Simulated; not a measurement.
Stretching the C2–H5 bond in CHF3 (SMILES FC(F)F) (multiplicity 1 held, fragments rigid). Energies count from the point at 1.090 Å.
Geometry at that point (charge 0, multiplicity 1):
```xyz
5

F      1.1139    -0.5853    -0.1025
C      0.0064     0.0274     0.3383
F     -1.0586    -0.6859    -0.0532
F     -0.0626     1.2401    -0.2281
H      0.0270     0.1155     1.4248
```

R- and RO- levels are restricted; in cc, def2 and unpolarised 6-31G sets they are followed outwards from rest. Active spaces are followed from a long bond inwards. Curves can end on different states.

Frozen-core correlation.

Run with an electronic-structure code (Gaussian basis) for Hartree–Fock, density functionals and correlated methods. Each number belongs to the level named beside it.

Problem. Estimate the energy at R = 3.489 Å that FIC-MRCISD+Q on CASSCF(2,2)/cc-pVDZ returns for this input.

Solution. 110.1 kcal/mol

Problem. What is the computed energy at R = 3.489 Å (R-SCS-MP2/cc-pVDZ)?

Solution. 128.7 kcal/mol

Doubts at one or more of the structures used: a restricted determinant that unrestricted orbitals would lower (R-SCS-MP2/cc-pVDZ).

The program is an electronic-structure code.
